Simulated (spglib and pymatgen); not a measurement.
This cell was written in a non-standard basis with a shifted origin.

```xyz
20
Lattice="4.1779 -5.0019 -7.3786 -8.7832 -2.7744 3.4751 7.1245 9.4267 -2.3563" Properties=species:S:1:pos:R:3 pbc="T T T"
Ag    -6.5275    -4.2020     0.3391
Ag     3.5354     2.2974    -4.8412
Ag     4.5749     0.1711    -6.4844
Ag     0.8930    -2.6442    -5.4320
Ag     0.8795     2.6694    -0.6103
Ag    -3.9706    -2.8576    -0.1864
Ag     1.7635     0.1541    -5.5744
Ag     3.0358     3.6657    -2.2701
Ag     7.0642     4.5460    -6.1335
Ag    -2.3510    -0.8709    -1.6144
Ag    -0.3835    -0.6094    -3.8110
Ag     7.0291     6.6798    -4.1769
Ag     1.0411     1.9545    -3.4513
Ag     4.8089     4.8286    -4.3400
Ag    -5.7465    -1.8596     1.9282
Al    -3.5197    -0.3510     0.8081
Al     3.5490    -1.9749    -5.4818
Al     0.4258     0.1070    -1.4669
Al    -1.4871     1.2547     0.0515
Al    -1.8171    -2.7556    -3.9842
```

Q: Determine the space group and list the independent atoms.

A: Trigonal, point group 3, Pearson symbol hR20; the primitive cell holds 20 atoms. Sites, in one of the equivalent choices of origin:

Space group R3, hexagonal axes (No. 146); a = 9.845 Å, b = 9.845 Å, c = 11.981 Å, α = 90.00°, β = 90.00°, γ = 120.00°

```json
[
 {"atom": "Al", "site": "3a", "symmetry": "3.", "x": "0.0000", "y": "0.0000", "z": "0.6908"},
 {"atom": "Al", "site": "9b", "symmetry": "1", "x": "0.2131", "y": "0.3015", "z": "0.1044"},
 {"atom": "Al", "site": "3a", "symmetry": "3.", "x": "0.0000", "y": "0.0000", "z": "0.0588"},
 {"atom": "Ag", "site": "9b", "symmetry": "1", "x": "0.1905", "y": "0.0600", "z": "0.2589"},
 {"atom": "Ag", "site": "9b", "symmetry": "1", "x": "0.3187", "y": "0.0799", "z": "0.0406"},
 {"atom": "Ag", "site": "9b", "symmetry": "1", "x": "0.4929", "y": "0.3252", "z": "0.2080"},
 {"atom": "Ag", "site": "9b", "symmetry": "1", "x": "0.0539", "y": "0.1927", "z": "0.4912"},
 {"atom": "Ag", "site": "9b", "symmetry": "1", "x": "0.2513", "y": "0.3784", "z": "0.3137"}
]
```

Coordinates from mp-1228988 of the Materials Project (computed, not measured). By spglib and pymatgen, symprec 0.01 Å.
